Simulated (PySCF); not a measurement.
Gas-phase reaction: 6 CH2NH = NH2 + 5 N + 2 C3H8

Computed with PySCF and rigid-rotor harmonic-oscillator thermochemistry at 1 bar. † marks an energy on the PBE0/def2-TZVP geometry and frequencies; other levels use their own. MP2 and CCSD(T) freeze the core. Open shells (unrestricted): NH2 (multiplicity 2), N (multiplicity 4); the rest are closed-shell singlets. CH2NH: computed as isolated molecules; such fragments, hydroxides, amides, oligomers or adducts are transient or little studied in the gas. MP2 isn't extrapolated to the basis-set limit. CCSD(T) isn't extrapolated to the basis-set limit.

```json
[
 {"level": "CCSD(T)/def2-TZVPP†", "ΔH°(298 K), kJ": "1664"},
 {"level": "MP2/def2-SVP†", "ΔH°(298 K), kJ": "[?]"},
 {"level": "PBE/def2-SVP", "ΔH°(298 K), kJ": "2020"},
 {"level": "PBE/def2-TZVP†", "ΔH°(298 K), kJ": "2021"},
 {"level": "PBE0/def2-QZVP†", "ΔH°(298 K), kJ": "[?]"},
 {"level": "r2SCAN/def2-TZVP†", "ΔH°(298 K), kJ": "1719"},
 {"level": "LDA/def2-TZVP†", "ΔH°(298 K), kJ": "[?]"},
 {"level": "ωB97X-V/def2-TZVP†", "ΔH°(298 K), kJ": "[?]"}
]
```

Q: Fill in the missing entries.

A: 
- MP2/def2-SVP†, ΔH°(298 K), kJ: 1594
- PBE0/def2-QZVP†, ΔH°(298 K), kJ: 1796
- LDA/def2-TZVP†, ΔH°(298 K), kJ: 2300
- ωB97X-V/def2-TZVP†, ΔH°(298 K), kJ: 1806
